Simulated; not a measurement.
**Li on Ru(0001): change of the work function**

How does Li on the hcp site change the work function of Ru(0001) as the layer fills?

Main program and level: unnamed code; plane-wave DFT, PBE, built-in PAW.

## Step 1: The structure

The cell holds 4 atoms: 4 Ru. Cell: a = 2.700 Å, b = 2.700 Å, c = 24.415 Å, α = 90.0°, β = 90.0°, γ = 60.0°. Vacuum lies along c.

## Step 2: The clean slab

The bare slab comes first, as the zero from which every change is counted. The two lowest layers are held at bulk places and the upper ones relax. The dipole correction removes the false field that a one-sided slab makes across the periodic vacuum, so each face gets a flat vacuum level of its own.

input.yaml reads:

```yaml
crystal:
  lattice:
    - [2.7, 0.0, 0.0]
    - [1.35, 2.3382685902, 0.0]
    - [0.0, 0.0, 24.4152]
  atoms:
    - { symbol: Ru, position: [0.6666666667, 0.6666666667, 0.3686228251] }
    - { symbol: Ru, position: [0.0, 0.0, 0.4562076084] }
    - { symbol: Ru, position: [0.6666666667, 0.6666666667, 0.5437923916] }
    - { symbol: Ru, position: [0.0, 0.0, 0.6313771749] }
kpoints:
  mp_grid: { grid: [13, 13, 1] }
hamiltonian:
  xc: pbe
scf:
  occupations: { method: fermi_dirac, width: 0.1 }
  convergence: { dr2_threshold: 1.0e-08 }
efield:
  axis: 3
  dipole_correction: true
  ramp_position: 0.97
  ramp_width: 0.06
relax:
  f_tol: 0.02
  max_steps: 60
  constraints: [{ sites: [0, 1] }]
output:
  write_potential: true
  write_density: true
  volumetric_format: npy
```

Started as:

```bash
dft run input.yaml --threads 4 --pin off --max-ram 12288MiB --backend cpu --events-out ev --progress --plain --runs-dir out
```

Numbers of over 12 decimals in the logs are rounded to 6 here.

The program printed:

```text
Engine: dft, aarch64-unknown-linux-gnu
Pseudopotentials: kind: paw
Pseudopotential: Ru, paw, valence charge 16, recommended cutoff 420 eV (normal), Ru.paw
Functional definition: PBE
  parameter kappa = 0.804
  parameter beta = 0.066725
  exchange = pbe_x(kappa = kappa, mu = beta*pi^2/3)
  correlation = pbe_c(beta = beta)
Crystal: 4 atoms, lattice volume = 154.141 Å³
Basis set: ecut = 420 eV, 3063 PW (Γ), exchange–correlation on 40×40×360 points (8 copies of the dense FFT grid, shifted against one another)
Bands: 39, of which v1, the nominal top of the filled ones, is band 32 counted from 1 (31 counted from 0)
Symmetry: 6 space group operations
k-points: 21 of 169 (time reversal used)
Non-local potential: Ru, projectors of the file, l = 0: 3, l = 1: 2, l = 2: 2, l = 3: 1
PAW form: soft (Blöchl's): semilocal exchange-correlation on the pseudo side does not see the compensation charge
PAW one-centre angular grid: Ru, 590 points (default); XC on 64 Gauss nodes
Initial density: superposition of atomic densities (neutral atoms: chi_scale 0, normalization atom), corrected by the library's trained network
Initial wavefunctions: pseudopotential atomic-orbital guess
Functional: x = pbe(κ = 0.804, μ = 0.219515), c = pbe(β = 0.066725)
SCF iter   1: F=—  HF=-23512.720402 eV  |F-HF|=—  |Δ(HF+E_count)|=         —  Δρ=7.21e-3  dr2=2.92e-1  ethr=1.77e-3  p=0.000 e·Å  D=2.55e-14 V/Å  ΔV_dip=-0.00 eV  dr2_dipole=1.56e-7  V_vac-E_F(+/−)=4.74/4.74 eV  ⟨swp⟩=7.6  Hψ=3643  notcnv=0
efield: sawtooth ramp at fractional position 0.9700 (set: `efield.ramp_position`, or a place that a band, a saddle search or an elastic batch's reference lends), width 0.0600; the density the first Hamiltonian is built on has a dipole p = 0.000 e·Å; the dipole correction subtracts the counter field D = 2.55e-14 V/Å, which shifts the + side's vacuum level by -0.00 eV against the − side's; the planar-averaged density in the ramp window peaks in size at 5.1e-6 e/Å³
preconditioner: auto → LDOS  [metal: Δε(μ)=0.017 eV  Ē_g=4.714 eV  σ=0.100 eV  W_gap=0.04  n_scr=18 (ndim 8)  ℏωp=16.9 eV  f_vac=0.584  D(μ)=4.86/eV (n_scr^D=18)  β→1.0]
SCF iter   2: F=—  HF=-23512.718036 eV  |F-HF|=—  |Δ(HF+E_count)|=   2.37e-3  Δρ=2.12e-3  dr2=1.05e-2  ethr=4.56e-4  p=0.000 e·Å  D=5.18e-6 V/Å  ΔV_dip=-0.00 eV  dr2_dipole=1.82e-9  V_vac-E_F(+/−)=4.99/4.99 eV  ⟨swp⟩=1.2  Hψ=993  notcnv=0
SCF iter   3: F=—  HF=-23512.716639 eV  |F-HF|=—  |Δ(HF+E_count)|=   1.40e-3  Δρ=6.12e-4  dr2=8.22e-4  ethr=1.63e-5  p=0.000 e·Å  D=1.15e-5 V/Å  ΔV_dip=-0.00 eV  dr2_dipole=2.13e-7  V_vac-E_F(+/−)=5.04/5.04 eV  ⟨swp⟩=2.3  Hψ=1371  notcnv=0
SCF iter   4: F=—  HF=-23512.716589 eV  |F-HF|=—  |Δ(HF+E_count)|=   5.04e-5  Δρ=1.81e-4  dr2=1.93e-4  ethr=1.28e-6  p=-0.000 e·Å  D=-3.23e-6 V/Å  ΔV_dip=0.00 eV  dr2_dipole=9.99e-8  V_vac-E_F(+/−)=5.06/5.06 eV  ⟨swp⟩=2.1  Hψ=1241  notcnv=0
SCF iter   5: F=—  HF=-23512.716566 eV  |F-HF|=—  |Δ(HF+E_count)|=   2.24e-5  Δρ=7.56e-5  dr2=1.96e-5  ethr=3.02e-7  p=0.000 e·Å  D=1.91e-6 V/Å  ΔV_dip=-0.00 eV  dr2_dipole=1.49e-9  V_vac-E_F(+/−)=5.07/5.07 eV  ⟨swp⟩=3.3  Hψ=1516  notcnv=0
SCF iter   6: F=—  HF=-23512.716563 eV  |F-HF|=—  |Δ(HF+E_count)|=   3.48e-6  Δρ=2.78e-5  dr2=1.72e-6  ethr=3.06e-8  p=-0.000 e·Å  D=-7.33e-7 V/Å  ΔV_dip=0.00 eV  dr2_dipole=7.78e-10  V_vac-E_F(+/−)=5.08/5.08 eV  ⟨swp⟩=2.2  Hψ=1233  notcnv=0
SCF iter   7: F=—  HF=-23512.716565 eV  |F-HF|=—  |Δ(HF+E_count)|=   1.72e-6  Δρ=9.74e-6  dr2=1.48e-7  ethr=2.69e-9  p=-0.000 e·Å  D=-5.60e-7 V/Å  ΔV_dip=0.00 eV  dr2_dipole=2.97e-14  V_vac-E_F(+/−)=5.08/5.08 eV  ⟨swp⟩=2.7  Hψ=1590  notcnv=0
SCF iter   8: F=—  HF=-23512.716565 eV  |F-HF|=—  |Δ(HF+E_count)|=   3.56e-7  Δρ=2.95e-6  dr2=1.12e-8  ethr=2.32e-10  p=-0.000 e·Å  D=-3.49e-8 V/Å  ΔV_dip=0.00 eV  dr2_dipole=1.59e-13  V_vac-E_F(+/−)=5.08/5.08 eV  ⟨swp⟩=2.6  Hψ=1366  notcnv=0
SCF iter   9: F=-23512.716565 eV  HF=-23512.716565 eV  |F-HF|=3.58e-9  |Δ(HF+E_count)|=   3.47e-8  Δρ=6.53e-7  dr2=8.38e-10  ethr=1.56e-11  p=-0.000 e·Å  D=-1.31e-7 V/Å  ΔV_dip=0.00 eV  dr2_dipole=9.49e-12  V_vac-E_F(+/−)=5.08/5.08 eV  ⟨swp⟩=10.1  Hψ=5922  notcnv=0
SCF 1 converged in 9 iterations: F = -23512.716565 eV  dr2 = 8.38e-10
  greatest PAW one-centre occupation: 0.998 electrons in one spin orbital (limit 2), on the Ru atom at site 3 (counted from 0), in its partial waves of l = 0
relax step   1: F+E_penalty+E_count = -23512.71656510 eV  Δ(F+E_penalty+E_count) = +0.000e0 eV  max|allowed force component| = 5.687e-1 eV/Å  Δτ_max = 0.0000 Å  (9 SCF iters, accepted)
Initial density: handed on by an earlier stage of this run
Initial wavefunctions: those handed on with the density
iter 1 solved again at ethr=3.28e-4 eV; its pass at ethr=3.10e-3 eV (dr2=2.10e-1 eV) is discarded
SCF iter   1: F=—  HF=-23512.734557 eV  |F-HF|=—  |Δ(HF+E_count)|=         —  Δρ=4.55e-3  dr2=1.86e-1  ethr=3.28e-4  p=-0.000 e·Å  D=-1.64e-8 V/Å  ΔV_dip=0.00 eV  dr2_dipole=5.81e-2  V_vac-E_F(+/−)=5.07/5.07 eV  ⟨swp⟩=1.4  Hψ=2543  notcnv=0
efield: sawtooth ramp at fractional position 0.9700 (set: `efield.ramp_position`, or a place that a band, a saddle search or an elastic batch's reference lends), width 0.0600; the density the first Hamiltonian is built on has a dipole p = -0.000 e·Å; the dipole correction subtracts the counter field D = -1.64e-8 V/Å, which shifts the + side's vacuum level by +0.00 eV against the − side's; the planar-averaged density in the ramp window peaks in size at 1.2e-6 e/Å³
preconditioner: auto → LDOS  [metal: Δε(μ)=0.006 eV  Ē_g=4.782 eV  σ=0.100 eV  W_gap=0.01  n_scr=18 (ndim 8)  ℏωp=16.9 eV  f_vac=0.589  D(μ)=4.90/eV (n_scr^D=18)  β→1.0]
SCF iter   2: F=—  HF=-23512.731296 eV  |F-HF|=—  |Δ(HF+E_count)|=   3.26e-3  Δρ=1.54e-3  dr2=8.45e-3  ethr=2.91e-4  p=0.001 e·Å  D=1.44e-3 V/Å  ΔV_dip=-0.04 eV  dr2_dipole=7.65e-4  V_vac-E_F(+/−)=5.02/5.06 eV  ⟨swp⟩=1.8  Hψ=925  notcnv=0
SCF iter   3: F=—  HF=-23512.731483 eV  |F-HF|=—  |Δ(HF+E_count)|=   1.87e-4  Δρ=1.65e-3  dr2=1.01e-2  ethr=1.32e-5  p=0.002 e·Å  D=1.86e-3 V/Å  ΔV_dip=-0.05 eV  dr2_dipole=1.82e-4  V_vac-E_F(+/−)=5.02/5.07 eV  ⟨swp⟩=3.0  Hψ=1759  notcnv=0
SCF iter   4: F=—  HF=-23512.729034 eV  |F-HF|=—  |Δ(HF+E_count)|=   2.45e-3  Δρ=2.70e-4  dr2=2.25e-4  ethr=1.32e-5  p=0.002 e·Å  D=1.79e-3 V/Å  ΔV_dip=-0.04 eV  dr2_dipole=1.54e-5  V_vac-E_F(+/−)=5.02/5.06 eV  ⟨swp⟩=2.4  Hψ=1265  notcnv=0
SCF iter   5: F=—  HF=-23512.728993 eV  |F-HF|=—  |Δ(HF+E_count)|=   4.01e-5  Δρ=6.51e-5  dr2=1.55e-5  ethr=3.52e-7  p=0.001 e·Å  D=1.73e-3 V/Å  ΔV_dip=-0.04 eV  dr2_dipole=4.01e-7  V_vac-E_F(+/−)=5.02/5.06 eV  ⟨swp⟩=3.1  Hψ=1625  notcnv=0
SCF iter   6: F=—  HF=-23512.729002 eV  |F-HF|=—  |Δ(HF+E_count)|=   8.14e-6  Δρ=2.78e-5  dr2=1.49e-6  ethr=2.41e-8  p=0.002 e·Å  D=1.76e-3 V/Å  ΔV_dip=-0.04 eV  dr2_dipole=2.31e-8  V_vac-E_F(+/−)=5.02/5.06 eV  ⟨swp⟩=2.4  Hψ=1314  notcnv=0
SCF iter   7: F=—  HF=-23512.729002 eV  |F-HF|=—  |Δ(HF+E_count)|=   8.52e-7  Δρ=7.79e-6  dr2=1.88e-7  ethr=2.33e-9  p=0.002 e·Å  D=1.79e-3 V/Å  ΔV_dip=-0.04 eV  dr2_dipole=6.00e-9  V_vac-E_F(+/−)=5.01/5.06 eV  ⟨swp⟩=3.0  Hψ=1526  notcnv=0
SCF iter   8: F=—  HF=-23512.729003 eV  |F-HF|=—  |Δ(HF+E_count)|=   1.32e-7  Δρ=2.85e-6  dr2=2.67e-8  ethr=2.94e-10  p=0.002 e·Å  D=1.79e-3 V/Å  ΔV_dip=-0.04 eV  dr2_dipole=5.35e-11  V_vac-E_F(+/−)=5.01/5.06 eV  ⟨swp⟩=2.5  Hψ=1352  notcnv=0
SCF iter   9: F=-23512.729003 eV  HF=-23512.729003 eV  |F-HF|=7.77e-9  |Δ(HF+E_count)|=   7.55e-8  Δρ=1.13e-6  dr2=3.58e-9  ethr=1.56e-11  p=0.002 e·Å  D=1.80e-3 V/Å  ΔV_dip=-0.04 eV  dr2_dipole=3.40e-10  V_vac-E_F(+/−)=5.01/5.06 eV  ⟨swp⟩=10.7  Hψ=6234  notcnv=0
SCF 2 converged in 9 iterations: F = -23512.729003 eV  dr2 = 3.58e-9
relax step   2: F+E_penalty+E_count = -23512.72900266 eV  Δ(F+E_penalty+E_count) = -1.244e-2 eV  max|allowed force component| = 2.629e-1 eV/Å  Δτ_max = 0.0691 Å  (9 SCF iters, accepted)
SCF iter   1: F=—  HF=-23512.733546 eV  |F-HF|=—  |Δ(HF+E_count)|=         —  Δρ=2.32e-3  dr2=4.65e-2  ethr=6.05e-4  p=0.002 e·Å  D=1.80e-3 V/Å  ΔV_dip=-0.04 eV  dr2_dipole=1.26e-2  V_vac-E_F(+/−)=5.02/5.06 eV  ⟨swp⟩=2.4  Hψ=1350  notcnv=0
efield: sawtooth ramp at fractional position 0.9700 (set: `efield.ramp_position`, or a place that a band, a saddle search or an elastic batch's reference lends), width 0.0600; the density the first Hamiltonian is built on has a dipole p = 0.002 e·Å; the dipole correction subtracts the counter field D = 1.80e-3 V/Å, which shifts the + side's vacuum level by -0.04 eV against the − side's; the planar-averaged density in the ramp window peaks in size at 1.5e-6 e/Å³
preconditioner: auto → LDOS  [metal: Δε(μ)=0.016 eV  Ē_g=4.749 eV  σ=0.100 eV  W_gap=0.04  n_scr=18 (ndim 8)  ℏωp=16.9 eV  f_vac=0.586  D(μ)=4.94/eV (n_scr^D=18)  β→1.0]
SCF iter   2: F=—  HF=-23512.732789 eV  |F-HF|=—  |Δ(HF+E_count)|=   7.57e-4  Δρ=7.23e-4  dr2=2.24e-3  ethr=7.27e-5  p=0.001 e·Å  D=1.69e-3 V/Å  ΔV_dip=-0.04 eV  dr2_dipole=5.51e-4  V_vac-E_F(+/−)=5.02/5.06 eV  ⟨swp⟩=1.2  Hψ=991  notcnv=0
SCF iter   3: F=—  HF=-23512.732656 eV  |F-HF|=—  |Δ(HF+E_count)|=   1.33e-4  Δρ=6.97e-4  dr2=1.49e-3  ethr=3.49e-6  p=0.001 e·Å  D=1.11e-3 V/Å  ΔV_dip=-0.03 eV  dr2_dipole=1.08e-4  V_vac-E_F(+/−)=5.03/5.06 eV  ⟨swp⟩=3.0  Hψ=1765  notcnv=0
SCF iter   4: F=—  HF=-23512.732358 eV  |F-HF|=—  |Δ(HF+E_count)|=   2.98e-4  Δρ=2.53e-4  dr2=1.97e-4  ethr=2.33e-6  p=0.001 e·Å  D=1.15e-3 V/Å  ΔV_dip=-0.03 eV  dr2_dipole=3.60e-5  V_vac-E_F(+/−)=5.03/5.06 eV  ⟨swp⟩=2.0  Hψ=1128  notcnv=0
SCF iter   5: F=—  HF=-23512.732332 eV  |F-HF|=—  |Δ(HF+E_count)|=   2.65e-5  Δρ=4.90e-5  dr2=9.78e-6  ethr=3.08e-7  p=0.001 e·Å  D=1.25e-3 V/Å  ΔV_dip=-0.03 eV  dr2_dipole=9.24e-7  V_vac-E_F(+/−)=5.03/5.06 eV  ⟨swp⟩=2.2  Hψ=1308  notcnv=0
SCF iter   6: F=—  HF=-23512.732330 eV  |F-HF|=—  |Δ(HF+E_count)|=   2.10e-6  Δρ=1.38e-5  dr2=4.37e-7  ethr=1.53e-8  p=0.001 e·Å  D=1.26e-3 V/Å  ΔV_dip=-0.03 eV  dr2_dipole=8.07e-9  V_vac-E_F(+/−)=5.03/5.06 eV  ⟨swp⟩=2.5  Hψ=1587  notcnv=0
SCF iter   7: F=—  HF=-23512.732330 eV  |F-HF|=—  |Δ(HF+E_count)|=   1.59e-7  Δρ=4.30e-6  dr2=5.39e-8  ethr=6.84e-10  p=0.001 e·Å  D=1.26e-3 V/Å  ΔV_dip=-0.03 eV  dr2_dipole=8.06e-9  V_vac-E_F(+/−)=5.03/5.06 eV  ⟨swp⟩=2.8  Hψ=1596  notcnv=0
SCF iter   8: F=-23512.732330 eV  HF=-23512.732330 eV  |F-HF|=9.12e-9  |Δ(HF+E_count)|=   4.31e-8  Δρ=1.41e-6  dr2=7.22e-9  ethr=1.56e-11  p=0.001 e·Å  D=1.26e-3 V/Å  ΔV_dip=-0.03 eV  dr2_dipole=1.61e-10  V_vac-E_F(+/−)=5.03/5.06 eV  ⟨swp⟩=11.0  Hψ=6417  notcnv=0
SCF 3 converged in 8 iterations: F = -23512.732330 eV  dr2 = 7.22e-9
relax step   3: F+E_penalty+E_count = -23512.73233009 eV  Δ(F+E_penalty+E_count) = -3.327e-3 eV  max|allowed force component| = 1.603e-2 eV/Å  Δτ_max = 0.0311 Å  (8 SCF iters, accepted)
NSCF: frozen V_eff on 21 k-points
the band table was solved once a step of the walk had ended and its energy, with any forces and stress, was formed, with the checks that follow a solve (3588 applications of the Hamiltonian). They found nothing against the state; the energy, forces and stress were not computed again (output.eigenvalues in the input reference)
WARN: The input density's exchange-correlation potential varies sharply where the density is thin. Do not read a vacuum level from v_tot or v_xc, or from such a field of the output density. On a cell that repeats whose density bears no net charge and no dipole along the vacuum's axis use v_es (v_loc + v_h of the components); under efield.dipole_correction with no amplitude use v_es + v_field, which holds any external [...]
SCF converged after 8 iterations
Free energy (F): -23512.732330 eV
Harris-Foulkes:  -23512.732330 eV  (|F-HF|=9.12e-9)
Internal energy: -23512.571401 eV  (E = F + TS)
E sigma→0 (E₀):  -23512.651866 eV
Entropy (-TS):   -0.160929 eV (-40.232 meV/atom)
Fermi energy:    5.082698 eV
Dipole field:    D = 0.001282 V/Å  (p = 0.001092 e·Å, saw-weighted, corrected)
Work function:   Φ+ = 5.0297 eV   Φ− = 5.0610 eV
Levels:          The Fermi level and band energies are counted from a zero that moves with the ramp; work functions are not
--- Per-component energies (eV) ---
  E_band       = -1381.779936
  E_kinetic    = 2053.729410
  E_local      = -108503.048941  (includes V_loc(G=0)·N_el)
  E_nonlocal   = 1374.272099
  E_hartree    = 52766.973223
  E_xc         = -759.275095
  E_vxc        = -952.836403  (∫ρ·V_xc dr)
  E_paw        = -13843.631280  (= ΣΔE_a)
  E_vpaw       = -887.854998  (= ΣTr[D̂ρ^β])
  E_aug_tail   = -0.000771  (compensation charges beyond the density's cutoff)
  E_efield     = 0.000001  (sawtooth field / dipole correction)
  E_vefield    = 0.000354  (∫n·V_field dr)
  E_ewald      = 43398.409952
  E_smearing   = -0.160929  (= −TS)
  E_closure    = -0.000000  (closes the sum)
  Σ components = -23512.732330   (vs F -23512.732330, Δ=0.00e0)
--- Forces (eV/Å), atoms counted from 1 ---
  atom   1  Ru     0.00000000     0.00000000     0.52167281
  atom   2  Ru    -0.00000000     0.00000000    -0.50687210
  atom   3  Ru    -0.00000000    -0.00000000    -0.01602522
  atom   4  Ru    -0.00000000     0.00000000     0.00121744
  max |Σ_I F_I| component: 7.07e-6 eV/Å
--- Band table (eV; the first three rows and the last of 21) ---
  k-point 0: bands = [... 28 lower, 3.1048, 3.1048, 3.3074, 4.2667, 4.2667, 5.1722, 5.2424, 5.2424, ... 3 higher]
  k-point 1: bands = [... 28 lower, 3.1072, 3.2475, 3.3708, 4.1224, 4.2142, 4.7442, 5.0216, 5.1917, ... 3 higher]
  k-point 2: bands = [... 28 lower, 3.2440, 3.4232, 3.6628, 3.6911, 4.1403, 4.2651, 4.7995, 5.1010, ... 3 higher]
  k-point 20: bands = [... 28 lower, 3.1763, 3.8359, 4.4677, 5.6416, 5.6738, 5.8513, 6.2428, 6.4258, ... 3 higher]
--- Relaxed structure (3 steps of the walk, 3 accepted, 0 SCFs on fresh bases) ---
  F+E_penalty+E_count = -23512.73233009 eV   max|allowed force component| = 1.603e-2 eV/Å
  atoms:
    - { symbol: Ru, position: [0.666667, 0.666667, 0.3686228251] }
    - { symbol: Ru, position: [0.0, 0.0, 0.456208] }
    - { symbol: Ru, position: [0.666667, 0.666667, 0.544645] }
    - { symbol: Ru, position: [-1.5625773380187427e-18, 0, 0.629821] }
```

Run time: 8.9 s. Hardware: 4 threads of Arm Neoverse V2, shared host; peak memory 0.44 GiB; 34 s of CPU time.

The steps of the relaxation:

| step | energy less that of the first step (eV) | largest force component (eV/Å) |
| --- | --- | --- |
| 1 | 0.0000 | 0.5687 |
| 2 | -0.0124 | 0.2629 |
| 3 | -0.0158 | 0.0160 |

Forces are held to the 6 operations that the run works with; a distortion that breaks them can't arise in this run.

The atoms that moved most (Å):

| atom | dx | dy | dz | length |
| --- | --- | --- | --- | --- |
| Ru4 | 0.000 | 0.000 | -0.038 | 0.038 |
| Ru3 | 0.000 | 0.000 | 0.021 | 0.021 |

The relaxed structure:

```xyz
4
Lattice="2.7000 0.0000 0.0000 1.3500 2.3383 0.0000 0.0000 0.0000 24.4152" Properties=species:S:1:pos:R:3
Ru    2.7000    1.5588    9.0000
Ru    0.0000    0.0000   11.1384
Ru    2.7000    1.5588   13.2976
Ru    0.0000    0.0000   15.3772
```

Numbers from this step:

```yaml
energy_at_zero_smearing: -23512.6519 eV
work_function_upper_face: 5.030 eV
work_function_lower_face: 5.061 eV
dipole_along_the_normal: 0.001092 e·Å
step_between_the_vacuum_levels: -0.03130 eV
```

Running mean over 2.138 Å of the planar mean; the ramp of the sawtooth is left out. Table of electron's electrostatic potential energy less the Fermi level by z:

| z (Å) | electron's electrostatic potential energy less the Fermi level (eV) |
| --- | --- |
| 3 | 5.06 |
| 4 | 5.06 |
| 5 | 5.05 |
| 6 | 4.97 |
| 7 | 3.92 |
| 8 | -6.29 |
| 9 | -14.3 |
| 10 | -14.7 |
| 11 | -14.8 |
| 12 | -14.6 |
| 13 | -14.9 |
| 14 | -15.5 |
| 15 | -14.9 |
| 16 | -11.4 |
| 17 | 1.86 |
| 18 | 4.79 |
| 19 | 5.01 |
| 20 | 5.03 |
| 21 | 5.03 |

The relaxation took 3 steps and lowered the energy by 0.016 eV; the largest force on the free atoms ends at 0.016 eV/Å.

The work function of the upper face is 5.03 eV.

(Part 1 of 5 ends here.)

[Logs are printed without paths, hosts, clocks, repeated set-up lines and the standing remarks that a program may print on its own settings, such as how far it seeks lower states.]

[Hosts, paths, dates, database ids (printed as entryN), source tags and the programs' standing remarks are cut or masked in the printed files.]

[Maps of the electrostatic potential energy from the program leave out the sawtooth potential of an applied field or a dipole correction, so their vacuum need not be flat; planar profiles and work functions include it.]
